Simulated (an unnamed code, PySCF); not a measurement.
Breaking a bond: Ga2, triplet.

Levels: NEVPT4(SD) = FIC NEVPT4(SD) on CASSCF(6,8)/cc-pVTZ, cores with 3d frozen run with the unnamed code; NEVPT2 = SC NEVPT2 on CASSCF(6,8)/cc-pVTZ, cores with 3d frozen (unnamed code); UKS-B3LYP/6-31G* = unrestricted B3LYP/6-31G*, spherical d in PySCF.

Energies are in eV, each relative to the lowest point of its own curve near equilibrium.

| R / Å | NEVPT4(SD) | NEVPT2 | UKS-B3LYP/6-31G* |
|---|---|---|---|
| 2.54 | [?] | 0.054 | 0.096 |
| 2.62 | 0.030 | 0.035 | 0.035 |
| 2.70 | 0.003 | 0.005 | 0.005 |
| 2.74 | 0.000 | 0.000 | 0.000 |
| 2.92 | [?] | 0.041 | [?] |
| 3.00 | 0.090 | 0.081 | [?] |
| 3.07 | 0.135 | 0.124 | [?] |
| 3.38 | 0.371 | 0.355 | 0.318 |
| 3.71 | 0.621 | 0.606 | 0.565 |
| 4.05 | 0.831 | 0.821 | 0.801 |
| 4.50 | 1.022 | 1.017 | 1.061 |
| 4.91 | — | — | 1.187 |
| 5.28 | — | — | 1.243 |
| 5.90 | — | — | 1.286 |
| 6.64 | — | — | [?] |
| 7.36 | — | — | 1.310 |
| 7.96 | — | — | 1.312 |

Question: Complete the blanks.

Answer: 
- 2.54, NEVPT4(SD): 0.080
- 2.92, NEVPT4(SD): 0.047
- 2.92, UKS-B3LYP/6-31G*: 0.032
- 3.00, UKS-B3LYP/6-31G*: 0.068
- 3.07, UKS-B3LYP/6-31G*: 0.106
- 6.64, UKS-B3LYP/6-31G*: 1.304

Dashes: no converged value, or the column stops at the first point that the program doubted or that broke a chosen test of continuity, which isn't proof of a fault.

The scan ran from 2.17 to 7.96 Å; beyond the distances shown full CI changes its symmetry label.
